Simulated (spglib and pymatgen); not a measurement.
**Sr$_{2}$MoO$_{4}$ in I4/mmm**

```cif
data_Mo2O8Sr4
_chemical_formula_sum 'Sr4 Mo2 O8'
_space_group_name_H-M_alt 'I4/mmm'
_space_group_IT_number 139
_space_group_name_Hall '-I 4 2'
_cell_length_a 3.89356
_cell_length_b 3.89356
_cell_length_c 12.96741
_cell_angle_alpha 90.000
_cell_angle_beta 90.000
_cell_angle_gamma 90.000
loop_
_atom_site_label
_atom_site_type_symbol
_atom_site_symmetry_multiplicity
_atom_site_Wyckoff_symbol
_atom_site_fract_x
_atom_site_fract_y
_atom_site_fract_z
_atom_site_occupancy
Sr1 Sr 4 e 0.00000 0.00000 0.35106 1
Mo1 Mo 2 a 0.00000 0.00000 0.00000 1
O1 O 4 c 0.00000 0.50000 0.00000 1
O2 O 4 e 0.00000 0.00000 0.16318 1
```

Q: What layers does a cut along (101) meet, and what is the surface unit cell?

A: Surface mesh 3.894 Å × 7.044 Å, angle 106.0°, area 26.36 Å². The stacking repeats (up to a lateral shift) every 3.729 Å. Layers (atoms within 0.1 Å grouped), per mesh:

| layer | height (Å) | atoms | formal charge | gap to next (Å) |
|---|---|---|---|---|
| 1 | 0.00 | O | -2 | 0.61 |
| 2 | 0.61 | Mo O | +2 | 0.61 |
| 3 | 1.22 | O | -2 | 0.70 |
| 4 | 1.92 | Sr | +2 | 0.56 |
| 5 | 2.47 | O | -2 | 0.56 |
| 6 | 3.03 | Sr | +2 | 0.70 |

With formal charges Sr +2, Mo +4, O -2: every repeat unit of whole layers carries a dipole, Tasker type III (polar); the ideal cut needs charge compensation.

Structure: Materials Project mp-19237, relaxed with DFT. By spglib and pymatgen, symprec 0.01 Å.
